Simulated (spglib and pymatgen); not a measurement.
# Ca(CO₂)₂ in P2/m

Space group P2/m (No. 10); a = 6.237 Å, b = 7.487 Å, c = 9.668 Å, α = γ = 90.00°, β = 90.88°

```tsv
atom	site	symmetry	x	y	z
Ca	2n	m	0.5952	0.5000	0.1808
Ca	2m	m	0.5863	0.0000	0.3205
C	2j	2	0.5000	0.1046	0.0000
C	2l	2	0.5000	0.3955	0.5000
C	2n	m	0.0689	0.5000	0.0684
C	2m	m	0.0647	0.0000	0.4313
O	4o	1	0.5482	0.1804	0.1135
O	4o	1	0.5484	0.3198	0.3875
O	2n	m	0.2714	0.5000	0.0521
O	2n	m	0.0267	0.5000	0.8181
O	2m	m	0.0374	0.0000	0.6817
O	2m	m	0.2682	0.0000	0.4467
```

Problem. Generate every atomic position in the conventional cell.

Solution. 28 atoms, in fractional coordinates:

```tsv
atom	x	y	z
Ca	0.4048	0.5000	0.8192
Ca	0.5952	0.5000	0.1808
Ca	0.4137	0.0000	0.6795
Ca	0.5863	0.0000	0.3205
C	0.5000	0.1046	0.0000
C	0.5000	0.8954	0.0000
C	0.5000	0.3955	0.5000
C	0.5000	0.6045	0.5000
C	0.0689	0.5000	0.0684
C	0.9311	0.5000	0.9316
C	0.0647	0.0000	0.4313
C	0.9353	0.0000	0.5687
O	0.4518	0.1804	0.8865
O	0.4518	0.8196	0.8865
O	0.5482	0.1804	0.1135
O	0.5482	0.8196	0.1135
O	0.4516	0.3198	0.6125
O	0.4516	0.6802	0.6125
O	0.5484	0.3198	0.3875
O	0.5484	0.6802	0.3875
O	0.2714	0.5000	0.0521
O	0.7286	0.5000	0.9479
O	0.0267	0.5000	0.8181
O	0.9733	0.5000	0.1819
O	0.0374	0.0000	0.6817
O	0.9626	0.0000	0.3183
O	0.2682	0.0000	0.4467
O	0.7318	0.0000	0.5533
```

Coordinates from mp-558543 of the Materials Project (computed, not measured). (spglib and pymatgen; tolerance 0.01 Å.)
